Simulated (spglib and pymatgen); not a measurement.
```cif
data_H16Ba4Br8O8
_chemical_formula_sum 'Ba4 H16 Br8 O8'
_space_group_name_H-M_alt 'C2/c'
_space_group_IT_number 15
_space_group_name_Hall '-C 2yc'
_cell_length_a 10.57922
_cell_length_b 7.26835
_cell_length_c 8.49201
_cell_angle_alpha 90.000
_cell_angle_beta 113.624
_cell_angle_gamma 90.000
loop_
_atom_site_label
_atom_site_type_symbol
_atom_site_symmetry_multiplicity
_atom_site_Wyckoff_symbol
_atom_site_fract_x
_atom_site_fract_y
_atom_site_fract_z
_atom_site_occupancy
Ba1 Ba 4 e 0.00000 0.10085 0.25000 1
H1 H 8 f 0.41015 0.18406 0.04533 1
H2 H 8 f 0.07138 0.68603 0.12797 1
Br1 Br 8 f 0.28399 0.02707 0.65113 1
O1 O 8 f 0.49072 0.26080 0.05731 1
```

**Question.** List the strongest reflections for Fe Kα radiation (λ = 1.93735 Å).

**Answer.** Simulated powder pattern, Fe Kα, λ = 1.93735 Å (kinematic, ideal powder, no thermal factors, no anomalous dispersion; the 30 strongest lines at most, above 1 %, up to 2θ = 90°):

| 2θ (°) | I/Imax (%) | hkl |
|---|---|---|
| 19.18 | 41 | (110) |
| 21.02 | 42 | (-1 1 1) |
| 26.68 | 11 | (111) |
| 28.84 | 38 | (002) |
| 28.85 | 23 | (-2 0 2) |
| 30.92 | 32 | (020) |
| 34.22 | 14 | (021) |
| 38.10 | 36 | (-2 2 1) |
| 38.31 | 64 | (310) |
| 38.68 | 89 | (112) |
| 38.71 | 100 | (-3 1 2) |
| 38.92 | 28 | (220) |
| 42.79 | 15 | (022) |
| 43.50 | 21 | (-1 1 3) |
| 45.00 | 31 | (221) |
| 47.13 | 31 | (400) |
| 49.51 | 29 | (-1 3 1) |
| 54.29 | 24 | (-2 0 4) |
| 54.63 | 11 | (023) |
| 54.82 | 18 | (-1 3 2) |
| 60.09 | 14 | (-4 2 3) |
| 63.80 | 13 | (-2 2 4) |
| 63.82 | 9.9 | (-1 3 3) |
| 66.62 | 11 | (402) |
| 66.66 | 10.0 | (-6 0 2) |
| 68.37 | 15 | (114) |
| 69.41 | 11 | (240) |
| 75.24 | 9.5 | (422) |
| 75.55 | 11 | (-5 3 1) |
| 89.55 | 9.3 | (-1 5 2) |

The structure is the DFT-relaxed one (GGA, GGA+U or r2SCAN) of Materials Project entry mp-696806. Analysis: spglib and pymatgen, 0.01 Å.
